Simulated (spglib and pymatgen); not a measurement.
**Gd(PdO2)2 structure problem**

An unreduced description of a crystal follows.

```
Gd(PdO2)2
1.0
    2.89548    -2.89548     5.04882
   -2.89548    -2.89548    15.14644
   -2.89548    -2.89548     5.04882
Gd O Pd
2 8 4
Direct
  0.89671   0.45989   0.94634
  0.39671   0.20989   0.69634
  0.24419   0.50515   0.86004
  0.54923   0.81159   0.63568
  0.85567   0.45567   0.60308
  0.74419   0.85819   0.00700
  0.93775   0.06715   0.68656
  0.43775   0.21411   0.03960
  0.04923   0.16463   0.78264
  0.35567   0.60263   0.95612
  0.14671   0.83489   0.82134
  0.64671   0.83489   0.82134
  0.14671   0.83489   0.32134
  0.64671   0.33489   0.82134
```

Problem. What is the symmetry of this crystal? Give space group, standard cell and sites.

Solution. Tetragonal, point group 4/m, Pearson symbol tI28; the primitive cell holds 14 atoms. Sites, in one of the equivalent choices of origin:

Space group I4₁/a, origin choice 1 (No. 88); a = 5.791 Å, b = 5.791 Å, c = 10.098 Å, α = 90.00°, β = 90.00°, γ = 90.00°

```tsv
atom	site	symmetry	x	y	z
Gd	4b	-4..	0.0000	0.0000	0.5000
Pd	8c	-1	0.0000	0.2500	0.1250
O	16f	1	0.3057	0.1532	0.0515
```

The structure is the DFT-relaxed one (GGA, GGA+U or r2SCAN) of Materials Project entry mp-20102. (spglib and pymatgen; tolerance 0.01 Å.)
